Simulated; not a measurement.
This concerns the strain energy of MgO, cell A over cell B. The value is E(A) − E(B), in meV per atom.

A: MgO (wurtzite, P6₃mc), 4 atoms in the cell, strained: lattice held at the given values; this is a cell whose start was taken from, or built on, an entry of a structure database, and that this text hasn't matched to a measured one, k-point mesh 10×10×6 on the run's own vectors.
```
CELL_PARAMETERS angstrom
      3.44010     0.00000     0.00000
     -1.72005     2.97922     0.00000
      0.00000     0.00000     4.88322
ATOMIC_POSITIONS crystal
  Mg 0.33333 0.66667 0.99343
  Mg 0.66667 0.33333 0.49343
  O  0.33333 0.66667 0.41117
  O  0.66667 0.33333 0.91117
```

B: MgO (wurtzite, P6₃mc), 4 atoms in the cell, strained: lattice held at the given values; this is a cell whose start was taken from, or built on, an entry of a structure database, and that this text hasn't matched to a measured one, k-point mesh 10×10×6 on the run's own vectors.
```
MgO
1.0
    3.30779     0.00000     0.00000
   -1.65389     2.86463     0.00000
    0.00000     0.00000     4.98288
Mg O
2 2
Cartesian
  0.00000   1.90975   0.01076
  1.65389   0.95488   2.50220
  0.00000   1.90975   2.00531
  1.65389   0.95488   4.49675
```

Computed with an electronic-structure code (plane waves, PAW), the program's default PAW set, cutoff 420 eV, 500 eV for r2SCAN. The structures are at rest with PBE, within the held lattices; other levels are single points on them. HSE06 runs on coarser k-point meshes, mended by the PBE difference between the two meshes. Neutral cells; Fermi-Dirac smearing of at most 0.05 eV in the solids, energies taken to zero width. The lattices are those relaxed with PBE or held as stated, so at other levels the solids can be strained, which adds to the spread. A dispersion term (D3(BJ), or D4 for r2SCAN) was computed beside these levels and is taken off wherever the name lacks it. The PAW files were made for PBE and serve at the other functionals too. Space groups of crystals are read within 0.01 Å. No zero-point or thermal terms.

Levels: PBE, LDA, PBEsol, RPBE, r2SCAN, HSE06.

Q: Which lies lower at each level?

A: MgO (wurtzite, P6₃mc) (B): PBE (9), LDA (43), PBEsol (21), r2SCAN (27), HSE06 (29); MgO (wurtzite, P6₃mc) (A): RPBE (-8) (values in meV/atom; within 2 meV/atom of zero counts as too close to call). The levels shown span 51 meV/atom, from RPBE (-8) to LDA (43). They disagree on the sign.

The program is a first-principles code.
